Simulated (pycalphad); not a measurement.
## Freezing of Y-Cu alloys with rising Cu

All values are pycalphad results on the COST 507 light-alloy database (1999) (1 atm), not direct measurements. The database dates from 1999; later assessments differ in places, in temperatures and in the compounds included. Amounts are mole fractions of atoms.

Scheil-Gulliver runs (no diffusion in the solid, steps of 4 K) beside full equilibrium.

```json
[
 {"alloy": "Y-6.7Cu (at.%)", "liquidus (°C)": "1428", "Scheil, half solid (°C)": "1366", "Scheil, 80 % solid (°C)": "902", "Scheil, invariant end (°C)": "797", "liquid left at that end": "0.19", "equilibrium solidus (°C)": "797"},
 {"alloy": "Y-10.05Cu (at.%)", "liquidus (°C)": "1397", "Scheil, half solid (°C)": "1286", "Scheil, 80 % solid (°C)": "at the invariant end", "Scheil, invariant end (°C)": "797", "liquid left at that end": "0.28", "equilibrium solidus (°C)": "797"},
 {"alloy": "Y-20.1Cu (at.%)", "liquidus (°C)": "___", "Scheil, half solid (°C)": "at the invariant end", "Scheil, 80 % solid (°C)": "at the invariant end", "Scheil, invariant end (°C)": "797", "liquid left at that end": "___", "equilibrium solidus (°C)": "797"},
 {"alloy": "Y-26.8Cu (at.%)", "liquidus (°C)": "1149", "Scheil, half solid (°C)": "at the invariant end", "Scheil, 80 % solid (°C)": "at the invariant end", "Scheil, invariant end (°C)": "797", "liquid left at that end": "0.76", "equilibrium solidus (°C)": "797"}
]
```

Question: Fill in the missing entries.

Answer: 
- Y-20.1Cu (at.%), liquidus (°C): 1286
- Y-20.1Cu (at.%), liquid left at that end: 0.57
